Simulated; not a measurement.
# Se on Rh(111): change of the work function, part 2 of 3

How does Se on the fcc site change the work function of Rh(111) as the layer fills?

Plane-wave DFT, PBE, built-in PAW.

So far, work function, upper face (eV): step 2 (the clean slab) 5.17.

## 3. Adsorbate added, k-mesh 6×6×1, coverage 0.25 ML

System of this step: Se/Rh(111). The cell holds 17 atoms: 16 Rh and 1 Se. Cell: a = 5.374 Å, b = 5.374 Å, c = 26.782 Å, α = 90.0°, β = 90.0°, γ = 60.0°. Vacuum lies along c.

The clean slab as it ended is repeated in the plane and the adsorbate is set on one face; the cell's size fixes the coverage, and the k-mesh shrinks with it to keep the sampling density about even. Adsorbate and upper layers relax, since the dipole depends on the height.

Contents of input.yaml:

```yaml
crystal:
  lattice:
    - [5.374011537, -1.0e-10, 0.0]
    - [2.6870057685, 4.6540305112, 0.0]
    - [0.0, 0.0, 26.7819262511]
  atoms:
    - { symbol: Rh, position: [0.0, 0.0, 0.3360475238] }
    - { symbol: Rh, position: [0.1666666667, 0.1666666667, 0.4179658669] }
    - { symbol: Rh, position: [0.3333333333, 0.3333333333, 0.4997432943] }
    - { symbol: Rh, position: [0.0, 0.0, 0.581504494] }
    - { symbol: Rh, position: [0.0, 0.5, 0.3360475238] }
    - { symbol: Rh, position: [0.1666666667, 0.6666666667, 0.4179658669] }
    - { symbol: Rh, position: [0.3333333333, 0.8333333333, 0.4997432943] }
    - { symbol: Rh, position: [0.0, 0.5, 0.581504494] }
    - { symbol: Rh, position: [0.5, 0.0, 0.3360475238] }
    - { symbol: Rh, position: [0.6666666667, 0.1666666667, 0.4179658669] }
    - { symbol: Rh, position: [0.8333333333, 0.3333333333, 0.4997432943] }
    - { symbol: Rh, position: [0.5, 0.0, 0.581504494] }
    - { symbol: Rh, position: [0.5, 0.5, 0.3360475238] }
    - { symbol: Rh, position: [0.6666666667, 0.6666666667, 0.4179658669] }
    - { symbol: Rh, position: [0.8333333333, 0.8333333333, 0.4997432943] }
    - { symbol: Rh, position: [0.5, 0.5, 0.581504494] }
    - { symbol: Se, position: [0.1666666667, 0.1666666667, 0.6639524762] }
kpoints:
  mp_grid: { grid: [6, 6, 1] }
hamiltonian:
  xc: pbe
scf:
  occupations: { method: fermi_dirac, width: 0.1 }
  convergence: { dr2_threshold: 1.0e-08 }
efield:
  axis: 3
  dipole_correction: true
  ramp_position: 0.97
  ramp_width: 0.06
relax:
  f_tol: 0.02
  max_steps: 60
  constraints: [{ sites: [0, 1, 4, 5, 8, 9, 12, 13] }]
output:
  dos: { projected: true, e_range: [-8, 4] }
  write_potential: true
  write_density: true
  volumetric_format: npy
  elf: true
```

Started as:

```sh
$ dft run input.yaml --threads 4 --pin off --max-ram 6144MiB --backend cpu --events-out ev --progress --plain --runs-dir out
```

Numbers of over 12 decimals in the logs are rounded to 6 here.

Output:

```text
[...]
Crystal: 17 atoms, lattice volume = 669.838 Å³
Basis set: ecut = 420 eV, 13031 PW (Γ), exchange–correlation on 72×72×360 points (8 copies of the dense FFT grid, shifted against one another)
Bands: 173, of which v1, the nominal top of the filled ones, is band 144 counted from 1 (143 counted from 0)
Symmetry: 6 space group operations
[...]
k-points: 7 of 36 (time reversal used)
[...]
SCF iter   1: F=—  HF=-107910.837413 eV  |F-HF|=—  |Δ(HF+E_count)|=         —  Δρ=6.71e-3  dr2=3.53e0  ethr=1.77e-3  p=0.036 e·Å  D=9.84e-3 V/Å  ΔV_dip=-0.26 eV  dr2_dipole=1.43e0  V_vac-E_F(+/−)=4.79/5.05 eV  ⟨swp⟩=8.1  Hψ=5476  notcnv=0  defer=19
[...]
SCF iter  10: F=-107910.819639 eV  HF=-107910.819639 eV  |F-HF|=5.16e-8  |Δ(HF+E_count)|=   1.13e-7  Δρ=7.31e-7  dr2=5.84e-9  ethr=3.47e-12  p=-0.003 e·Å  D=-7.69e-4 V/Å  ΔV_dip=0.02 eV  dr2_dipole=3.68e-11  V_vac-E_F(+/−)=5.17/5.15 eV  ⟨swp⟩=16.1  Hψ=8981  notcnv=0
SCF 1 converged in 10 iterations: F = -107910.819639 eV  dr2 = 5.84e-9
[...]
relax step   1: F+E_penalty+E_count = -107910.81963947 eV  Δ(F+E_penalty+E_count) = +0.000e0 eV  max|allowed force component| = 2.985e0 eV/Å  Δτ_max = 0.0000 Å  (10 SCF iters, accepted)
[...]
SCF iter   1: F=—  HF=-107911.409289 eV  |F-HF|=—  |Δ(HF+E_count)|=         —  Δρ=5.47e-3  dr2=4.31e-1  ethr=1.26e-4  p=-0.003 e·Å  D=-7.69e-4 V/Å  ΔV_dip=0.02 eV  dr2_dipole=6.94e-3  V_vac-E_F(+/−)=5.18/5.16 eV  ⟨swp⟩=2.0  Hψ=4190  notcnv=0  defer=44
[...]
eigensolver tolerance schedule calibrated: the retry pair's looser diagonalisation under-reported the residual by θ = 0.16 (0.12/decade); ethr = c·dr2/N_el runs at the constant in force after the calibration composes with the one it found (an armed cap, an earlier calibration), c = 7.5e-2
[...]
SCF iter   2: F=—  HF=-107911.388243 eV  |F-HF|=—  |Δ(HF+E_count)|=   2.10e-2  Δρ=2.41e-3  dr2=4.89e-2  ethr=1.12e-4  p=0.038 e·Å  D=1.03e-2 V/Å  ΔV_dip=-0.28 eV  dr2_dipole=2.16e-3  V_vac-E_F(+/−)=4.88/5.16 eV  ⟨swp⟩=2.1  Hψ=1840  notcnv=0  defer=44
[...]
SCF iter  10: F=-107911.379779 eV  HF=-107911.379779 eV  |F-HF|=3.14e-8  |Δ(HF+E_count)|=   7.00e-8  Δρ=7.25e-7  dr2=7.36e-9  ethr=2.60e-12  p=0.031 e·Å  D=8.25e-3 V/Å  ΔV_dip=-0.22 eV  dr2_dipole=5.17e-10  V_vac-E_F(+/−)=4.94/5.16 eV  ⟨swp⟩=14.4  Hψ=8586  notcnv=0
SCF 2 converged in 10 iterations: F = -107911.379779 eV  dr2 = 7.36e-9
relax step   2: F+E_penalty+E_count = -107911.37977925 eV  Δ(F+E_penalty+E_count) = -5.601e-1 eV  max|allowed force component| = 1.487e0 eV/Å  Δτ_max = 0.1950 Å  (10 SCF iters, accepted)
SCF iter   1: F=—  HF=-107911.505225 eV  |F-HF|=—  |Δ(HF+E_count)|=         —  Δρ=4.26e-3  dr2=1.34e-1  ethr=1.34e-3  p=0.031 e·Å  D=8.25e-3 V/Å  ΔV_dip=-0.22 eV  dr2_dipole=6.39e-4  V_vac-E_F(+/−)=4.94/5.17 eV  ⟨swp⟩=4.0  Hψ=2469  notcnv=0  defer=44
[...]
SCF iter  10: F=-107911.483970 eV  HF=-107911.483970 eV  |F-HF|=1.50e-8  |Δ(HF+E_count)|=   9.72e-8  Δρ=5.09e-7  dr2=4.51e-9  ethr=3.47e-12  p=0.046 e·Å  D=1.23e-2 V/Å  ΔV_dip=-0.33 eV  dr2_dipole=4.38e-10  V_vac-E_F(+/−)=4.84/5.17 eV  ⟨swp⟩=14.7  Hψ=8651  notcnv=0
SCF 3 converged in 10 iterations: F = -107911.483970 eV  dr2 = 4.51e-9
relax step   3: F+E_penalty+E_count = -107911.48397015 eV  Δ(F+E_penalty+E_count) = -1.042e-1 eV  max|allowed force component| = 5.800e-1 eV/Å  Δτ_max = 0.1944 Å  (10 SCF iters, accepted)
[...]
relax step   4: F+E_penalty+E_count = -107911.49691473 eV  Δ(F+E_penalty+E_count) = -1.294e-2 eV  max|allowed force component| = 3.676e-2 eV/Å  Δτ_max = 0.0546 Å  (9 SCF iters, accepted)
SCF iter   1: F=—  HF=-107911.496883 eV  |F-HF|=—  |Δ(HF+E_count)|=         —  Δρ=6.77e-4  dr2=7.57e-3  ethr=6.34e-6  p=0.044 e·Å  D=1.18e-2 V/Å  ΔV_dip=-0.32 eV  dr2_dipole=2.17e-3  V_vac-E_F(+/−)=4.85/5.16 eV  ⟨swp⟩=2.1  Hψ=2133  notcnv=0  defer=38
[...]
SCF iter   8: F=-107911.497301 eV  HF=-107911.497301 eV  |F-HF|=4.14e-8  |Δ(HF+E_count)|=   4.47e-8  Δρ=5.58e-7  dr2=2.51e-9  ethr=3.47e-12  p=0.043 e·Å  D=1.17e-2 V/Å  ΔV_dip=-0.31 eV  dr2_dipole=2.57e-13  V_vac-E_F(+/−)=4.85/5.16 eV  ⟨swp⟩=12.3  Hψ=8367  notcnv=0
SCF 5 converged in 8 iterations: F = -107911.497301 eV  dr2 = 2.51e-9
relax step   5: F+E_penalty+E_count = -107911.49730108 eV  Δ(F+E_penalty+E_count) = -3.864e-4 eV  max|allowed force component| = 1.261e-2 eV/Å  Δτ_max = 0.0070 Å  (8 SCF iters, accepted)
NSCF: frozen V_eff on 7 k-points
[...]
SCF converged after 8 iterations
Free energy (F): -107911.497301 eV
[...]
Internal energy: -107910.651124 eV  (E = F + TS)
E sigma→0 (E₀):  -107911.074212 eV
Entropy (-TS):   -0.846177 eV (-49.775 meV/atom)
Fermi energy:    4.469739 eV
Dipole field:    D = 0.011660 V/Å  (p = 0.043163 e·Å, saw-weighted, corrected)
Work function:   Φ+ = 4.8519 eV   Φ− = 5.1642 eV
[...]
--- Forces (eV/Å), atoms counted from 1 ---
  atom   1  Rh    -0.02978542    -0.01719662     0.06512645
  atom   2  Rh     0.00000000    -0.00000000     0.08653311
  atom   3  Rh     0.00093924     0.00054227    -0.00083532
  atom   4  Rh     0.01091682     0.00630283     0.00551831
  atom   5  Rh     0.00000000     0.03439324     0.06512645
  atom   6  Rh     0.00208726    -0.00120508    -0.13655473
  atom   7  Rh    -0.00000000    -0.00108454    -0.00083532
  atom   8  Rh    -0.00000000    -0.01260566     0.00551831
  atom   9  Rh     0.02978542    -0.01719662     0.06512645
  atom  10  Rh     0.00000000     0.00241016    -0.13655473
  atom  11  Rh    -0.00093924     0.00054227    -0.00083532
  atom  12  Rh    -0.01091682     0.00630283     0.00551831
  atom  13  Rh    -0.00000000     0.00000000     0.13055816
  atom  14  Rh    -0.00208726    -0.00120508    -0.13655473
  atom  15  Rh     0.00000000     0.00000000    -0.01083246
  atom  16  Rh    -0.00000000     0.00000000    -0.00058599
  atom  17  Se    -0.00000000     0.00000000    -0.00547635
  max |Σ_I F_I| component: 3.94e-5 eV/Å
--- Band table (eV; the first three rows and the last of 7) ---
  k-point 0: bands = [... 140 lower, 4.8883, 4.8883, 5.0408, 5.0408, 5.0799, 5.1028, 5.1028, 5.2103, ... 25 higher]
  k-point 1: bands = [... 140 lower, 4.6783, 4.6994, 4.7657, 4.8193, 4.8548, 4.8774, 4.8958, 5.0211, ... 25 higher]
  k-point 2: bands = [... 140 lower, 4.1179, 4.2070, 4.2288, 4.3313, 4.3944, 4.4022, 4.4836, 4.5592, ... 25 higher]
  k-point 6: bands = [... 140 lower, 4.1398, 4.2116, 4.2322, 4.2734, 4.4832, 4.5159, 4.5498, 4.5585, ... 25 higher]
--- Relaxed structure (5 steps of the walk, 5 accepted, 0 SCFs on fresh bases) ---
  F+E_penalty+E_count = -107911.49730108 eV   max|allowed force component| = 1.261e-2 eV/Å
  atoms:
    - { symbol: Rh, position: [-1.7959490104491815e-17, -1.7959490104491815e-17, 0.336048] }
    - { symbol: Rh, position: [0.166667, 0.166667, 0.417966] }
    - { symbol: Rh, position: [0.333483, 0.333483, 0.500163] }
    - { symbol: Rh, position: [-0.00312965, -0.00312965, 0.583257] }
    - { symbol: Rh, position: [5.551115123125783e-17, 0.500000, 0.336048] }
    - { symbol: Rh, position: [0.166667, 0.666667, 0.417966] }
    - { symbol: Rh, position: [0.333483, 0.833034, 0.500163] }
    - { symbol: Rh, position: [-0.00312965, 0.506259, 0.583257] }
    - { symbol: Rh, position: [0.500000, -1.7959490104895715e-17, 0.336048] }
    - { symbol: Rh, position: [0.666667, 0.166667, 0.417966] }
    - { symbol: Rh, position: [0.833034, 0.333483, 0.500163] }
    - { symbol: Rh, position: [0.506259, -0.00312965, 0.583257] }
    - { symbol: Rh, position: [0.500000, 0.500000, 0.336048] }
    - { symbol: Rh, position: [0.666667, 0.666667, 0.417966] }
    - { symbol: Rh, position: [0.833333, 0.833333, 0.500058] }
    - { symbol: Rh, position: [0.500000, 0.500000, 0.582132] }
    - { symbol: Se, position: [0.166667, 0.166667, 0.651273] }
```

The job ended after 2.4 min (4 threads of Arm Neoverse V1, shared host; peak memory 2.8 GiB; 9.6 min of CPU time).

The steps of the relaxation:

```
step  energy less that of the first step (eV)  largest force component (eV/Å)
   1                                   0.0000                          2.9849
   2                                  -0.5601                          1.4870
   3                                  -0.6643                          0.5800
   4                                  -0.6773                          0.0368
   5                                  -0.6777                          0.0126
```

Forces are held to the 6 operations that the run works with; a distortion that breaks them can't arise in this run.

The atoms that moved most (Å):

```
atom      dx      dy      dz  length
Se17   0.000   0.000  -0.340   0.340
 Rh4  -0.025  -0.015   0.047   0.055
Rh12   0.025  -0.015   0.047   0.055
 Rh8   0.000   0.029   0.047   0.055
Rh16   0.000   0.000   0.017   0.017
 Rh7   0.000  -0.001   0.011   0.011
 Rh3   0.001   0.001   0.011   0.011
Rh11  -0.001   0.001   0.011   0.011
```

The relaxed structure:

```
Rh Se
1.0
     5.37401    0.00000    0.00000
     2.68701    4.65403    0.00000
     0.00000    0.00000   26.78193
Rh Se
16 1
Direct
  0.00000 0.00000 0.33605
  0.16667 0.16667 0.41797
  0.33348 0.33348 0.50016
  0.99687 0.99687 0.58326
  0.00000 0.50000 0.33605
  0.16667 0.66667 0.41797
  0.33348 0.83303 0.50016
  0.99687 0.50626 0.58326
  0.50000 0.00000 0.33605
  0.66667 0.16667 0.41797
  0.83303 0.33348 0.50016
  0.50626 0.99687 0.58326
  0.50000 0.50000 0.33605
  0.66667 0.66667 0.41797
  0.83333 0.83333 0.50006
  0.50000 0.50000 0.58213
  0.16667 0.16667 0.65127
```

Numbers from this step:

| Property | Result |
| --- | --- |
| energy at zero smearing | -107911.0742 eV |
| work function, upper face | 4.852 eV |
| work function, lower face | 5.164 eV |
| dipole along the normal | 0.04316 e·Å |
| step between the vacuum levels | -0.3123 eV |

Running mean over 2.194 Å of the planar mean; the ramp of the sawtooth is left out. Electron's electrostatic potential energy less the Fermi level against z:

z (Å), electron's electrostatic potential energy less the Fermi level (eV) and a bar from the least value:
```
      3.5        5.2 ##############################
      4.0        5.2 ##############################
      4.5        5.2 ##############################
      5.0        5.2 ##############################
      5.5        5.1 ##############################
      6.0        5.1 ##############################
      6.5        4.9 ##############################
      7.0        4.2 ############################
      7.5        1.0 #######################
      8.0       -5.6 ############
      8.5      -11.0 ####
      9.0      -12.7 #
      9.5      -13.0 
     10.0      -13.1 
     10.5      -13.1 
     11.0      -13.2 
     11.5      -13.2 
     12.0      -13.2 
     12.5      -13.1 
     13.0      -13.2 
     13.5      -13.2 
     14.0      -13.0 
     14.5      -12.8 #
     15.0      -12.9 #
     15.5      -13.0 
     16.0      -12.5 #
     16.5       -8.7 #######
     17.0       -2.6 #################
     17.5        1.2 #######################
     18.0        2.5 ##########################
     18.5        3.4 ###########################
     19.0        4.2 ############################
     19.5        4.7 #############################
     20.0        4.8 #############################
     20.5        4.8 #############################
     21.0        4.9 #############################
     21.5        4.9 #############################
     22.0        4.9 #############################
     22.5        4.9 #############################
     23.0        4.9 #############################
     23.5        4.9 #############################
```

The density of states has structure finer than the step of the table below, so its rows give means over 0.5 eV, whole bins alone (the curve runs from -8 to 1.98 eV). Peaks (eV: height): -5.32: 49.6, -3.91: 45.7, -2.74: 49.5, -2.56: 54.5, -2.35: 47.2, -1.59: 62.8, 0.09: 57.4.

Density of states against energy, zero at the Fermi level; means over each step:

```
energy (eV)  density of states (states/eV a cell)
       -7.5                                 0.154
       -7.0                                 0.951
       -6.5                                  1.16
       -6.0                                  5.18
       -5.5                                  22.0
       -5.0                                  27.4
       -4.5                                  24.8
       -4.0                                  20.6
       -3.5                                  21.4
       -3.0                                  28.0
       -2.5                                  34.8
       -2.0                                  22.5
       -1.5                                  24.2
       -1.0                                  24.5
       -0.5                                  25.2
        0.0                                  27.2
        0.5                                  28.1
        1.0                                  10.0
        1.5                                  4.96
```

Projected DOS per atom over height of the atomic layer and energy from the Fermi level. Layers: Rh4 Rh4 Rh4 Rh4 Se from below.

Values in states/eV, 22 rows by 5 columns, each cell a mean:
```
0.30 0.25 0.21 0.22 0.29
0.23 0.22 0.26 0.27 0.35
0.80 0.74 0.84 1.17 1.16
1.81 2.10 1.91 1.27 0.39
1.81 1.38 1.35 1.53 0.48
1.87 1.39 1.24 1.73 0.37
1.94 1.18 1.41 1.72 0.44
1.75 1.29 1.42 1.52 0.55
1.87 1.03 1.05 1.61 0.59
2.38 1.62 1.67 1.84 0.73
1.91 1.93 1.88 1.82 0.47
1.30 1.60 1.61 1.50 0.91
1.18 1.20 1.49 1.27 1.32
1.12 1.14 1.06 1.34 0.80
1.49 1.57 1.28 1.52 1.19
1.11 2.21 2.06 1.31 0.83
0.52 1.84 1.86 0.92 0.70
0.12 0.48 0.48 0.30 0.29
0.03 0.12 0.12 0.04 0.03
0.02 0.10 0.10 0.02 0.01
0.01 0.05 0.05 0.01 0.01
0.00 0.00 0.00 0.00 0.00
```
Columns: height of the atomic layer (Å) from 9 to 17.4 (not evenly spaced); rows upwards: energy from the Fermi level (eV) from -7.96 to 1.95.

ELF in the ca plane at fractional y = 0.167, with atoms of Rh and Se within 0.2 Å of it. It is the smooth field of the valence electrons, not physical close to the nuclei.

Values, 8 rows by 16 columns, each cell a mean:
```
0.39 0.27 0.24 0.24 0.31 0.34 0.27 0.38 0.35 0.57 0.35 0.05 0.00 0.00 0.00 0.00
0.27 0.23 0.43 0.37 0.26 0.26 0.22 0.27 0.19 0.12 0.05 0.01 0.00 0.00 0.00 0.00
0.27 0.25 0.66 0.55 0.26 0.23 0.20 0.27 0.19 0.03 0.00 0.00 0.00 0.00 0.00 0.00
0.27 0.24 0.44 0.38 0.25 0.24 0.23 0.28 0.19 0.11 0.04 0.01 0.00 0.00 0.00 0.00
0.39 0.27 0.24 0.24 0.31 0.34 0.27 0.38 0.34 0.55 0.34 0.05 0.00 0.00 0.00 0.00
0.27 0.23 0.43 0.37 0.25 0.25 0.22 0.25 0.58 0.76 0.69 0.15 0.01 0.00 0.00 0.00
0.27 0.25 0.66 0.55 0.25 0.22 0.19 0.27 0.52 0.54 0.78 0.21 0.01 0.00 0.00 0.00
0.27 0.24 0.45 0.38 0.25 0.24 0.22 0.25 0.59 0.75 0.70 0.16 0.01 0.00 0.00 0.00
```
Columns run along c (16.0 Å, from fractional 0.32 to 0.92 of the cell), rows up along a (5.4 Å). Atoms in or near the plane, at fractional coordinates: Rh at (0.42, 0.17), Rh at (0.42, 0.67), Se at (0.65, 0.17).

Electrostatic potential energy in the ca plane at fractional y = 0.167, with atoms of Rh and Se within 0.2 Å of it. With pseudopotentials it is smooth inside the atoms' cores, unlike the true potential.

Ten even steps from '0' (-52 eV) to '9' (9 eV), each cell a mean:
```
64478998899874468875468988999999999999999999
74578988889874468875468999999999999999999999
87789853368987789987789999999999999999999999
99999610017998899999899999999999999999999999
99998600006999999999999999999999999999999999
98899710027998899998899999999999999999999999
86689864468987789987679999999999999999999999
64478988889874468875468999999999999999999999
74578988889874468875578888899999999999999999
87789853368987789987788766689999999999999999
99999610017998899999887577679999999999999999
99998500006999999999987678669999999999999999
98899710027998899998887567679999999999999999
86689864468987789987778766789999999999999999
```
Columns run along c (16.0 Å, from fractional 0.32 to 0.92 of the cell; values clipped at the 3rd and 97th percentile), rows up along a (5.4 Å). Atoms in or near the plane, at fractional coordinates: Rh at (0.42, 0.17), Rh at (0.42, 0.67), Se at (0.65, 0.17).

Valence density in the ca plane at fractional y = 0.167, with atoms of Rh and Se within 0.2 Å of it. It is the smooth field of the valence electrons, not physical close to the nuclei.

Ten steps, logarithmic in the rise over the least value, from '0' (0 e/Å³) to '9' (29 e/Å³), each cell a mean:
```
34421111111124431123431111100000000000000000
24321112211124431123431100000000000000000000
22221135431122221112221000000000000000000000
11111357752111111111110000000000000000000000
11111368863111111111110000000000000000000000
11111257752111111111110000000000000000000000
23321134431122221123321000000000000000000000
34421112211124431123431100000000000000000000
24321112211124421123321111100000000000000000
22221135432122221112222234310000000000000000
11111257752111111111112478521000000000000000
11111368863111110011112599731000000000000000
11111257752111111111112477521000000000000000
23321134431122221122222233210000000000000000
```
Columns run along c (16.0 Å, from fractional 0.32 to 0.92 of the cell), rows up along a (5.4 Å). Atoms in or near the plane, at fractional coordinates: Rh at (0.42, 0.17), Rh at (0.42, 0.67), Se at (0.65, 0.17).

The relaxation took 5 steps and lowered the energy by 0.68 eV; the largest force on the free atoms ends at 0.013 eV/Å.

By hand: a sheet of dipoles makes a step −p/(ε₀A) in the electron's potential. With e/ε₀ = 180.95 V·Å, p = 0.04316 e·Å and A = 25.01 Å², that is −180.95 × (0.04316) / 25.01 = -0.312 eV, and the two vacuum levels of the run differ by -0.312 eV.

The covered face has 4.85 eV, -0.32 eV against the clean one; the bare back face has moved by -0.00 eV, a measure of how thin the slab is.

[end of part 2 of 3]

[Logs are printed without paths, hosts, clocks, repeated set-up lines and the standing remarks that a program may print on its own settings, such as how far it seeks lower states.]

[Hosts, paths, dates, database ids (printed as entryN), source tags and the programs' standing remarks are cut or masked in the printed files.]

[Maps of the electrostatic potential energy from the program leave out the sawtooth potential of an applied field or a dipole correction, so their vacuum need not be flat; planar profiles and work functions include it.]

[The density of states shown here was stored with 400 of the rows of the run's finer table, so its peaks can read low, often by over a quarter, or be missed, and its means over a window can be off by a tenth or more.]
